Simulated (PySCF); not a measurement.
Bonds broken one at a time in the series Al Br-H. All species are isolated molecules in the gas phase. Strings in code marks are SMILES.

These are PySCF with PBE-D3(BJ)/def2-TZVP // r2SCAN-D4/def2-TZVP values and carry that method's errors. 

| species | dipole moment (D) |
|---|---|
| whole molecule (`[Br][Al]([Br])[Br]`) | 0.00 |
| radical fragment (`[Br][Al][Br]`) | 1.18 |
| whole molecule (`[Br][AlH][Br]`) | 0.78 |
| radical fragment (`[Br][AlH]`) | 1.34 |
| whole molecule (`[AlH2][Br]`) | 1.07 |
| radical fragment (`[AlH2]`) | 0.39 |
| whole molecule (`[AlH3]`) | 0.00 |
